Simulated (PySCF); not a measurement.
Gas-phase reaction: (CH3)3Si + 4 Cl ⇌ (CH3)2SiCl2 + CH2Cl2 + H

Method: PySCF energies (xtb for GFN2) plus ideal-gas RRHO corrections (1 bar). † marks an energy on the PBE0/def2-TZVP geometry and frequencies; other levels use their own. MP2 freezes the core. Open shells (unrestricted): (CH3)3Si (multiplicity 2), Cl (multiplicity 2, electronic degeneracy 6), H (multiplicity 2); the rest are closed-shell singlets. GFN2 has no spin-polarisation term. Spin-orbit splitting is ignored; it lowers the true energy and changes the entropy of Cl. (CH3)3Si: computed as isolated molecules; such fragments, hydroxides, amides, oligomers or adducts are transient or little studied in the gas. MP2 isn't extrapolated to the basis-set limit; its ΔH°(298 K) is -791.6 kJ in def2-SVP and -897.5 kJ in def2-TZVPP. The harmonic model lacks anharmonicity and excited electronic states, which grow with temperature; levels with a mode under 35 cm⁻¹ are left out. Internal rotation in (CH3)3Si, (CH3)2SiCl2 is treated as a harmonic vibration of one conformer, which makes the entropy rough.

ΔH° and ΔS° at 298 K: GFN2-xTB -805 kJ, -257 J/K; MP2/def2-SVP† -792 kJ, -266 J/K; PBE/def2-SVP -868 kJ, -265 J/K; PBE/def2-TZVP† -881 kJ, -266 J/K.

With the heat capacities included, give log10 K (1 bar) at 500, 800, 1000, 1400, 1600 K from GFN2-xTB, MP2/def2-SVP†, PBE/def2-SVP, PBE/def2-TZVP†.


| T (K) | GFN2-xTB | MP2/def2-SVP† | PBE/def2-SVP | PBE/def2-TZVP† |
|---|---|---|---|---|
| 500 | 70.7 | 68.8 | 76.8 | 78.1 |
| 800 | 39.2 | 37.7 | 42.8 | 43.6 |
| 1000 | 28.7 | 27.4 | 31.5 | 32.1 |
| 1400 | 16.8 | 15.6 | 18.5 | 18.9 |
| 1600 | 13.0 | 11.9 | 14.4 | 14.8 |
